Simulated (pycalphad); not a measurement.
CALPHAD calculation (pycalphad, COST 507 light-alloy database (1999)), 1 atm. The database dates from 1999; later assessments differ in places, in temperatures and in the compounds included. Phase fractions are per mole of atoms.

**Question.** Give the equilibrium state of Al-96.2Ti (at.%) at 927 °C.

**Answer.** 
```
T = 1200.00 K, P = 101325 Pa, N = 1 mol of atoms
G = -62503 J/mol, H = 24870 J/mol, S = 72.81 J/(mol K)  (SER reference)
chemical potentials (J/mol): Al -152076, Ti -58964
phase             fraction      x(Al)      x(Ti)
HCP_A3              0.5983     0.0433     0.9567
BCC_A2              0.4017     0.0301     0.9699
```

BCC_A2 is bcc; HCP_A3 is hcp.
